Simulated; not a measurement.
Input file for the program: R-CAM-B3LYP/def2-TZVPP on C3H9N (SMILES CCNC).

Input for the program:
```yaml
crystal:
  periodic: [false, false, false]
  atoms:
    - {symbol: C, position_ang: [-1.42988635, 0.50317451, 0.26184574]}
    - {symbol: C, position_ang: [-0.60288861, -0.77406538, 0.08852238]}
    - {symbol: N, position_ang: [0.64208520, -0.64334568, -0.65900712]}
    - {symbol: C, position_ang: [1.64576971, 0.21057446, -0.04344246]}
    - {symbol: H, position_ang: [-1.70247120, 0.92326855, -0.70994174]}
    - {symbol: H, position_ang: [-2.35366358, 0.29322434, 0.80600655]}
    - {symbol: H, position_ang: [-0.88516908, 1.26753926, 0.81816942]}
    - {symbol: H, position_ang: [-0.35236316, -1.18305344, 1.07235522]}
    - {symbol: H, position_ang: [-1.21051735, -1.53134754, -0.41391476]}
    - {symbol: H, position_ang: [0.44845353, -0.33234948, -1.60351454]}
    - {symbol: H, position_ang: [1.91266869, -0.19964039, 0.93375223]}
    - {symbol: H, position_ang: [2.54698954, 0.20939881, -0.65816767]}
    - {symbol: H, position_ang: [1.34099263, 1.25662200, 0.10733676]}
basis:
  gaussian:
    orbitals: def2-TZVPP
hamiltonian:
  xc: {name: CAM-B3LYP}
scf: {lower_state_search: off}
```

Problem. Give the final energy of this run.

Solution. -174.4478 hartree.
